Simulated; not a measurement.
# The 2H-HfCl2 bilayer (2H stacking) between two gates, part 2 of 3

Aim: screening and gap of the neutral 2H-HfCl2 bilayer (2H stacking) between oppositely charged gates.

Plane-wave DFT, PBE-D3(BJ), built-in PAW.

So far. Step 2 (Relaxation): The lattice constant a goes from 3.561 to 3.316 Å.

## 3. Gated layer, displacement field 0, start network

The slab is cut off from its images along the normal. Two sheets of opposite charge stand for the gates, so the stack stays neutral in a displacement field; barriers ahead of the sheets keep electrons from leaking to them. The uncharged case sets the zero.

The cell differs from the one that the last finished run ended in (c 51.217 → 50.097 Å).

Input file input.yaml:

```yaml
crystal:
  lattice:
    - [3.3164561746, 0.0, 0.0]
    - [-1.6582280873, 2.8721352978, 0.0]
    - [0.0, 0.0, 50.0967920484]
  atoms:
    - { symbol: Cl, position: [0.3333333333, 0.6666666667, 0.4002252276] }
    - { symbol: Hf, position: [0.0, 0.0, 0.4348665422] }
    - { symbol: Cl, position: [0.3333333333, 0.6666666667, 0.4694124183] }
    - { symbol: Cl, position: [0.0, 0.0, 0.5305875817] }
    - { symbol: Hf, position: [0.3333333333, 0.6666666667, 0.5651334578] }
    - { symbol: Cl, position: [0.0, 0.0, 0.5997747724] }
  periodic: [true, true, false]
  symmetry: { detect: true }
kpoints:
  mp_grid: { grid: [24, 24, 1] }
  band_path:
    path: [[0, 0, 0], [0.5, 0, 0], [0.33333333, 0.33333333, 0], [0, 0, 0]]
    npoints: 16
hamiltonian:
  xc: pbe
  dispersion: d3bj
scf:
  occupations: { method: fermi_dirac, width: 0.02585 }
  convergence: { dr2_threshold: 1.0e-10 }
output:
  forces: true
  eigenvalues: true
  dos: { projected: true, e_range: [-3, 3], de: 0.01 }
  write_potential: true
  write_density: true
  volumetric_format: npy
  elf: true
external_charges:
  - { charge: 0, barrier: 10, axis: 3, height: 33.547, sigma: 0.25 }
  - { charge: 0, barrier: 10, axis: 3, height: 16.55, sigma: 0.25 }
```

The run is started by

```sh
> dft run input.yaml --threads 4 --pin off --max-ram 8192MiB --backend cpu --events-out ev --progress --plain --runs-dir out
```

Numbers of over 12 decimals in the logs are rounded to 6 here.

Log:

```text
[...]
Crystal: 6 atoms, lattice volume = 477.188 Å³
Basis set: ecut = 420 eV, 9479 PW (Γ), exchange–correlation on 48×48×720 points (8 copies of the dense FFT grid, shifted against one another)
Bands: 48, of which v1, the nominal top of the filled ones, is band 40 counted from 1 (39 counted from 0)
Symmetry: 6 space group operations
k-points: 61 of 576 (time reversal used)
[...]
SCF iter   1: F=—  HF=-35771.291159 eV  |F-HF|=—  |Δ(HF+E_count)|=         —  Δρ=2.56e-3  dr2=3.50e-2  ethr=1.77e-3  ⟨swp⟩=15.5  Hψ=20148  notcnv=0  defer=3
[...]
SCF iter  11: F=-35771.288801 eV  HF=-35771.288801 eV  |F-HF|=3.86e-10  |Δ(HF+E_count)|=   1.67e-9  Δρ=7.49e-8  dr2=7.02e-11  ethr=1.00e-12  ⟨swp⟩=22.8  Hψ=27656  notcnv=0
SCF 1 converged in 11 iterations: F = -35771.288801 eV  dr2 = 7.02e-11
[...]
NSCF: frozen V_eff on 49 k-points
WARN: The output density's exchange-correlation potential varies sharply where the density is thin. Do not read a vacuum level from v_tot or v_xc, or from such a field of the output density. On a cell that repeats whose density bears no net charge and no dipole along the vacuum's axis use v_es (v_loc + v_h of the components); under efield.dipole_correction with no amplitude use v_es + v_field, which holds any externa [...]
SCF converged after 11 iterations
Free energy (F): -35771.288801 eV
[...]
Internal energy: -35771.288801 eV  (E = F + TS)
E sigma→0 (E₀):  -35771.288801 eV
Fermi energy:    -3.260269 eV
[...]
--- Forces (eV/Å), atoms and charges each counted from 1 ---
  atom   1  Cl    -0.00000000     0.00000000    -0.00139599
  atom   2  Hf     0.00000000    -0.00000000    -0.00022453
  atom   3  Cl     0.00000000     0.00000000     0.00348218
  atom   4  Cl     0.00000000    -0.00000000    -0.00348970
  atom   5  Hf     0.00000000     0.00000000     0.00023046
  atom   6  Cl     0.00000000    -0.00000000     0.00139710
  external charge   1     0.00000000     0.00000000     0.00261629
  external charge   2     0.00000000     0.00000000    -0.00261792
  max |Σ_I F_I| component, the external charges' with the atoms': 2.11e-6 eV/Å
--- Band table (eV; the first three rows and the last of 61) ---
  k-point 0: bands = [... 36 lower, -8.0711, -8.0711, -4.7046, -4.3960, -2.3438, -2.3438, -2.3041, -2.3041, ... 4 higher]
  k-point 1: bands = [... 36 lower, -8.1195, -8.0939, -4.6898, -4.3982, -2.3785, -2.3517, -2.3181, -2.2776, ... 4 higher]
  k-point 2: bands = [... 36 lower, -8.1919, -8.1593, -4.6510, -4.4102, -2.4724, -2.4506, -2.2392, -2.1967, ... 4 higher]
  k-point 60: bands = [... 36 lower, -9.2920, -9.2919, -3.7123, -3.6656, -1.4925, -1.1129, -1.0258, -1.0257, ... 4 higher]
```

The job ended after 60 s (4 threads of Intel Xeon Platinum 8375C at 2.90GHz (Ice Lake), shared host; peak memory 1.7 GiB; 3.9 min of CPU time).

Reading the cycles: dr2 is the Hartree energy of the density residual (eV), the measure of convergence; HF is the Harris–Foulkes estimate of the energy, which meets the free energy F at convergence.

Numbers from this step:

| Item | Value |
| --- | --- |
| gap along the path | 0.8468 eV |
| smallest direct gap along the path | 1.729 eV |
| gap, the smaller of path and mesh | 0.8468 eV |
| potential beyond the upper barrier and gate, less the barrier, from the Fermi level | 3.260 eV |

Running mean over a fixed 2.6 Å (it still follows the layers) of the planar mean; beyond a gate it holds the 10 eV model barrier. Electron's electrostatic potential energy less the Fermi level against z:

z (Å), electron's electrostatic potential energy less the Fermi level (eV) and a bar from the least value:
```
        4       13.3 ##############################
        6       13.3 ##############################
        8       13.3 ##############################
       10       13.3 ##############################
       12       13.3 ##############################
       14       13.3 ##############################
       16       10.3 ##########################
       18        3.0 #################
       20       -5.3 ######
       22       -9.5 
       24       -3.5 ########
       26       -3.2 ########
       28       -9.7 
       30       -5.8 #####
       32        2.7 ################
       34       10.0 ##########################
       36       13.3 ##############################
       38       13.3 ##############################
       40       13.3 ##############################
       42       13.3 ##############################
       44       13.3 ##############################
       46       13.3 ##############################
```

The density of states has structure finer than the step of the table below, so its rows give means over 0.1 eV, whole bins alone (the curve runs from -3 to 1.68 eV). Peaks (eV: height): -1.33: 13.1, 0.56: 3.12, 0.74: 5.51.

The density of states by energy, zero at the Fermi level of the run, which the smearing sets inside the gap; means over each step:

```
energy (eV)  density of states (states/eV a cell)
       -1.9                                     0
       -1.8                                  1.51
       -1.7                                  3.14
       -1.6                                  3.97
       -1.5                                  4.40
       -1.4                                  7.31
       -1.3                                  7.91
       -1.2                                  3.76
       -1.1                                  2.23
       -1.0                                  1.35
       -0.9                                  1.15
       -0.8                                 0.977
       -0.7                                 0.875
       -0.6                                 0.749
       -0.5                                 0.618
       -0.4                                0.0764
       -0.3                                     0
       -0.2                                     0
       -0.1                                     0
        0.0                                     0
        0.1                                     0
        0.2                                     0
        0.3                                     0
        0.4                                0.0537
        0.5                                  1.72
        0.6                                  2.20
        0.7                                  2.97
        0.8                                  3.45
        0.9                                  2.50
        1.0                                  2.56
        1.1                                  2.48
        1.2                                  2.38
        1.3                                  2.32
        1.4                                  2.31
        1.5                                  2.38
        1.6                                  2.47
```

Projected DOS per atom over height of the atomic layer and energy from the Fermi level. Layers: Cl Hf Cl Cl Hf Cl from below.

Values in states/eV, 22 rows by 6 columns, each cell a mean:
```
0.09 0.96 0.09 0.09 0.96 0.09
0.09 0.90 0.08 0.08 0.90 0.09
0.10 0.93 0.10 0.10 0.93 0.10
0.12 0.93 0.11 0.11 0.93 0.12
0.16 1.13 0.15 0.15 1.13 0.16
0.08 0.60 0.08 0.08 0.60 0.08
0.00 0.00 0.00 0.00 0.00 0.00
0.00 0.00 0.00 0.00 0.00 0.00
0.00 0.00 0.00 0.00 0.00 0.00
0.00 0.01 0.00 0.00 0.01 0.00
0.01 0.29 0.01 0.01 0.29 0.01
0.02 0.41 0.02 0.02 0.41 0.02
0.03 0.57 0.03 0.03 0.57 0.03
0.11 1.50 0.12 0.12 1.50 0.11
0.23 3.09 0.23 0.23 3.09 0.23
0.12 1.62 0.12 0.12 1.62 0.12
0.03 0.37 0.03 0.03 0.37 0.03
0.00 0.00 0.00 0.00 0.00 0.00
0.00 0.00 0.00 0.00 0.00 0.00
0.00 0.00 0.00 0.00 0.00 0.00
0.00 0.00 0.00 0.00 0.00 0.00
0.00 0.00 0.00 0.00 0.00 0.00
```
Columns: height of the atomic layer (Å) from 20.1 to 30.0 (not evenly spaced); rows upwards: energy from the Fermi level (eV) from -2.98 to 1.67.

Electronic bands along the path, in eV, zero at the Fermi level of the run, which the smearing sets inside the gap:

```
  point  band 37  band 38  band 39  band 40  band 41  band 42  band 43  band 44
      Γ    -4.81    -4.81    -1.44    -1.14     0.92     0.92     0.96     0.96
halfway    -5.15    -5.10    -1.50    -1.43     0.78     1.04     1.83     1.94
      M    -5.27    -5.19    -1.82    -1.71     1.93     2.18     2.30     2.61
halfway    -5.98    -5.89    -1.22    -1.13     2.09     2.29     2.40     2.45
      K    -6.03    -6.03    -0.45    -0.41     1.77     2.15     2.23     2.23
halfway    -5.44    -5.38    -1.36    -1.31     0.55     0.85     2.16     2.41
      Γ    -4.81    -4.81    -1.44    -1.14     0.92     0.92     0.96     0.96
```

Valence density in the ca plane at fractional y = 0.667, with atoms of Cl and Hf within 0.2 Å of it. It is the smooth field of the valence electrons, not physical close to the nuclei.

Values in e/Å³, 5 rows by 16 columns, each cell a mean:
```
 0  0  0  0  0  0  0  0  0  1  0  0  0  0  0  0
 0  0  0  0  0  0  0  0  0  0  0  0  0  0  0  1
 0  0  0  0  0  0  1  1  0  0  1  1  0  0  0 11
 0  0  0  0  0  0  1  1  1  0  1  1  0  0  1 18
 0  0  0  0  0  0  0  1  0  0  1  0  0  0  0  2
```
Columns run along c (16.0 Å, from fractional 0.26 to 0.58 of the cell), rows up along a (3.3 Å). Atoms in or near the plane, at fractional coordinates: Cl at (0.40, 0.33), Cl at (0.47, 0.33), Hf at (0.57, 0.33).

Electrostatic potential energy in the ca plane at fractional y = 0.667, with atoms of Cl and Hf within 0.2 Å of it. With pseudopotentials it is smooth inside the atoms' cores, unlike the true potential.

Ten even steps from '0' (-50 eV) to '9' (10 eV), each cell a mean:
```
99999999999888888887777655567778888877677777
99999999999888888888777655567788888876677777
99999999999888888877777655677777888877777666
99999999999888888775457766776456788887776433
99999999999888888741015777762003788888775200
99999999999888888720004777750001678888764111
99999999999888888730005777751002688888764101
99999999999888888763236777764225788887775311
99999999999888888877677666677677888877777655
```
Columns run along c (16.0 Å, from fractional 0.26 to 0.58 of the cell; values clipped at the 3rd and 97th percentile), rows up along a (3.3 Å). Atoms in or near the plane, at fractional coordinates: Cl at (0.40, 0.33), Cl at (0.47, 0.33), Hf at (0.57, 0.33).

ELF in the ca plane at fractional y = 0.667, with atoms of Cl and Hf within 0.2 Å of it. It is the smooth field of the valence electrons, not physical close to the nuclei.

Values, 5 rows by 16 columns, each cell a mean:
```
0.00 0.00 0.00 0.00 0.00 0.01 0.08 0.18 0.16 0.24 0.15 0.11 0.14 0.73 0.59 0.25
0.00 0.00 0.00 0.00 0.00 0.06 0.41 0.59 0.21 0.19 0.51 0.47 0.09 0.60 0.44 0.25
0.00 0.00 0.00 0.00 0.01 0.26 0.82 0.75 0.47 0.30 0.75 0.83 0.18 0.13 0.22 0.74
0.00 0.00 0.00 0.00 0.01 0.31 0.85 0.62 0.52 0.34 0.65 0.82 0.23 0.07 0.26 0.81
0.00 0.00 0.00 0.00 0.00 0.14 0.65 0.79 0.31 0.20 0.73 0.71 0.10 0.42 0.31 0.41
```
Columns run along c (16.0 Å, from fractional 0.26 to 0.58 of the cell), rows up along a (3.3 Å). Atoms in or near the plane, at fractional coordinates: Cl at (0.40, 0.33), Cl at (0.47, 0.33), Hf at (0.57, 0.33).

The gap, the smaller of path and mesh, is 0.847 eV.

## 4. Gated layer, displacement field 0.905 V/nm

input.yaml, as its differences from that of step 3:

```diff
@@ -28,3 +28,2 @@
   eigenvalues: true
-  dos: { projected: true, e_range: [-3, 3], de: 0.01 }
   write_potential: true
@@ -32,5 +31,6 @@
   volumetric_format: npy
-  elf: true
 external_charges:
   - { charge: 0, barrier: 10, axis: 3, height: 33.547, sigma: 0.25 }
+  - { charge: -0.004763, axis: 3, height: 35.047, sigma: 0.5 }
   - { charge: 0, barrier: 10, axis: 3, height: 16.55, sigma: 0.25 }
+  - { charge: 0.004763, axis: 3, height: 15.05, sigma: 0.5 }
```

Log:

```text
[...]
Crystal: 6 atoms, lattice volume = 477.188 Å³
Basis set: ecut = 420 eV, 9479 PW (Γ), exchange–correlation on 48×48×720 points (8 copies of the dense FFT grid, shifted against one another)
Bands: 48, of which v1, the nominal top of the filled ones, is band 40 counted from 1 (39 counted from 0)
Symmetry: 6 space group operations
k-points: 61 of 576 (time reversal used)
[...]
SCF iter  14: F=-35771.286718 eV  HF=-35771.286718 eV  |F-HF|=9.82e-10  |Δ(HF+E_count)|=  3.42e-10  Δρ=6.58e-8  dr2=5.61e-11  ethr=1.00e-12  ⟨swp⟩=23.1  Hψ=27301  notcnv=0
SCF 1 converged in 14 iterations: F = -35771.286718 eV  dr2 = 5.61e-11
[...]
SCF converged after 14 iterations
Free energy (F): -35771.286718 eV
[...]
Internal energy: -35771.286718 eV  (E = F + TS)
E sigma→0 (E₀):  -35771.286718 eV
Fermi energy:    -3.245901 eV
[...]
--- Forces (eV/Å), atoms and charges each counted from 1 ---
  atom   1  Cl     0.00000000     0.00000000    -0.01324123
  atom   2  Hf    -0.00000000    -0.00000000     0.02235585
  atom   3  Cl    -0.00000000     0.00000000    -0.00709592
  atom   4  Cl     0.00000000    -0.00000000    -0.01441743
  atom   5  Hf     0.00000000     0.00000000     0.02283964
  atom   6  Cl     0.00000000    -0.00000000    -0.01009676
  external charge   1     0.00000000     0.00000000     0.00245205
  external charge   2     0.00000000     0.00000000    -0.00021554
  external charge   3     0.00000000     0.00000000    -0.00279618
  external charge   4     0.00000000     0.00000000     0.00021541
  max |Σ_I F_I| component, the external charges' with the atoms': 1.09e-7 eV/Å
--- Band table (eV; the first three rows and the last of 61) ---
  k-point 0: bands = [... 36 lower, -8.0085, -8.0085, -4.7221, -4.3794, -2.4008, -2.4008, -2.2479, -2.2479, ... 4 higher]
  k-point 1: bands = [... 36 lower, -8.0581, -8.0313, -4.7081, -4.3808, -2.4405, -2.3748, -2.2905, -2.2217, ... 4 higher]
  k-point 2: bands = [... 36 lower, -8.1972, -8.0962, -4.6725, -4.3896, -2.5368, -2.3872, -2.2952, -2.1416, ... 4 higher]
  k-point 60: bands = [... 36 lower, -9.3508, -9.2266, -3.7667, -3.6121, -1.5067, -1.0997, -1.0993, -0.9541, ... 4 higher]
```

Run time: 66 s. Hardware: 4 threads; peak memory 1.5 GiB.

This step gave:

```
gap along the path                                                                  : 0.7735 eV
smallest direct gap along the path                                                  : 1.649 eV
gap, the smaller of path and mesh                                                   : 0.7735 eV
potential beyond the upper barrier and gate, less the barrier, from the Fermi level : 3.709 eV
```

Electronic bands along the path, in eV, zero at the Fermi level of the run, which the smearing sets inside the gap:

```
  point  band 37  band 38  band 39  band 40  band 41  band 42  band 43  band 44
      Γ    -4.76    -4.76    -1.48    -1.13     0.85     0.85     1.00     1.00
halfway    -5.22    -5.06    -1.56    -1.40     0.74     1.05     1.80     1.87
      M    -5.33    -5.16    -1.87    -1.69     1.90     2.18     2.27     2.61
halfway    -5.93    -5.87    -1.27    -1.10     2.06     2.30     2.33     2.48
      K    -6.10    -5.98    -0.52    -0.37     1.74     2.15     2.15     2.29
halfway    -5.41    -5.34    -1.42    -1.27     0.52     0.85     2.13     2.41
      Γ    -4.76    -4.76    -1.48    -1.13     0.85     0.85     1.00     1.00
```

The gap, the smaller of path and mesh, is 0.774 eV.

## 5. Gated layer, displacement field 1.81 V/nm

input.yaml, as its differences from that of step 4:

```diff
@@ -33,4 +33,4 @@
   - { charge: 0, barrier: 10, axis: 3, height: 33.547, sigma: 0.25 }
-  - { charge: -0.004763, axis: 3, height: 35.047, sigma: 0.5 }
+  - { charge: -0.009525, axis: 3, height: 35.047, sigma: 0.5 }
   - { charge: 0, barrier: 10, axis: 3, height: 16.55, sigma: 0.25 }
-  - { charge: 0.004763, axis: 3, height: 15.05, sigma: 0.5 }
+  - { charge: 0.009525, axis: 3, height: 15.05, sigma: 0.5 }
```

Log:

```text
[...]
Crystal: 6 atoms, lattice volume = 477.188 Å³
Basis set: ecut = 420 eV, 9479 PW (Γ), exchange–correlation on 48×48×720 points (8 copies of the dense FFT grid, shifted against one another)
Bands: 48, of which v1, the nominal top of the filled ones, is band 40 counted from 1 (39 counted from 0)
Symmetry: 6 space group operations
k-points: 61 of 576 (time reversal used)
[...]
--- Band table (eV; the first three rows and the last of 61) ---
  k-point 0: bands = [... 36 lower, -7.9314, -7.9314, -4.7663, -4.3377, -2.4743, -2.4743, -2.1769, -2.1769, ... 4 higher]
  k-point 1: bands = [... 36 lower, -7.9816, -7.9537, -4.7538, -4.3376, -2.5147, -2.4482, -2.2190, -2.1507, ... 4 higher]
  k-point 2: bands = [... 36 lower, -8.1223, -8.0168, -4.7233, -4.3414, -2.6115, -2.3684, -2.3154, -2.0707, ... 4 higher]
  k-point 60: bands = [... 36 lower, -9.3970, -9.1577, -3.8395, -3.5418, -1.5444, -1.1737, -1.0649, -0.8958, ... 4 higher]
[key lines of the parts left out:]
SCF converged after 14 iterations
Free energy (F): -35771.280475 eV
Fermi energy:    -3.235793 eV
```

It took 53 s on 4 threads; peak memory 1.5 GiB.

The gap, the smaller of path and mesh, is 0.655 eV.

## 6. Gated layer, displacement field 2.71 V/nm

input.yaml, as its differences from that of step 5:

```diff
@@ -33,4 +33,4 @@
   - { charge: 0, barrier: 10, axis: 3, height: 33.547, sigma: 0.25 }
-  - { charge: -0.009525, axis: 3, height: 35.047, sigma: 0.5 }
+  - { charge: -0.014288, axis: 3, height: 35.047, sigma: 0.5 }
   - { charge: 0, barrier: 10, axis: 3, height: 16.55, sigma: 0.25 }
-  - { charge: 0.009525, axis: 3, height: 15.05, sigma: 0.5 }
+  - { charge: 0.014288, axis: 3, height: 15.05, sigma: 0.5 }
```

Log:

```text
[...]
Crystal: 6 atoms, lattice volume = 477.188 Å³
Basis set: ecut = 420 eV, 9479 PW (Γ), exchange–correlation on 48×48×720 points (8 copies of the dense FFT grid, shifted against one another)
Bands: 48, of which v1, the nominal top of the filled ones, is band 40 counted from 1 (39 counted from 0)
Symmetry: 6 space group operations
k-points: 61 of 576 (time reversal used)
[...]
--- Band table (eV; the first three rows and the last of 61) ---
  k-point 0: bands = [... 36 lower, -7.8531, -7.8531, -4.8247, -4.2834, -2.5488, -2.5488, -2.1063, -2.1063, ... 4 higher]
  k-point 1: bands = [... 36 lower, -7.9042, -7.8749, -4.8135, -4.2820, -2.5896, -2.5227, -2.1487, -2.0801, ... 4 higher]
  k-point 2: bands = [... 36 lower, -8.0466, -7.9359, -4.7866, -4.2822, -2.6869, -2.4429, -2.2450, -2.0002, ... 4 higher]
  k-point 60: bands = [... 36 lower, -9.4198, -9.0868, -3.9139, -3.4718, -1.5969, -1.2485, -1.0172, -0.9406, ... 4 higher]
[key lines of the parts left out:]
SCF converged after 14 iterations
Free energy (F): -35771.270072 eV
Fermi energy:    -3.232551 eV
```

The job ended after 64 s (4 threads; peak memory 1.5 GiB; 4.2 min of CPU time).

Electronic bands along the path, in eV, zero at the Fermi level of the run, which the smearing sets inside the gap:

```
  point  band 37  band 38  band 39  band 40  band 41  band 42  band 43  band 44
      Γ    -4.62    -4.62    -1.59    -1.05     0.68     0.68     1.13     1.13
halfway    -5.25    -4.92    -1.72    -1.27     0.62     1.13     1.67     1.71
      M    -5.48    -5.03    -2.02    -1.57     1.77     2.15     2.28     2.69
halfway    -5.81    -5.75    -1.43    -0.98     1.93     2.17     2.38     2.60
      K    -6.19    -5.85    -0.68    -0.24     1.64     1.98     2.22     2.29
halfway    -5.30    -5.19    -1.58    -1.14     0.40     0.93     2.00     2.29
      Γ    -4.62    -4.62    -1.59    -1.05     0.68     0.68     1.13     1.13
```

The gap, the smaller of path and mesh, is 0.522 eV.

(Continued in part 3 of 3.)

[Logs are printed without paths, hosts, clocks, repeated set-up lines and the standing remarks that a program may print on its own settings, such as how far it seeks lower states.]

[Hosts, paths, dates, database ids (printed as entryN), source tags and the programs' standing remarks are cut or masked in the printed files.]

[Maps of the electrostatic potential energy from the program leave out the sawtooth potential of an applied field or a dipole correction, so their vacuum need not be flat; planar profiles and work functions include it.]

[The density of states shown here was stored with 400 of the rows of the run's finer table, so its peaks can read low, often by over a quarter, or be missed, and its means over a window can be off by a tenth or more.]
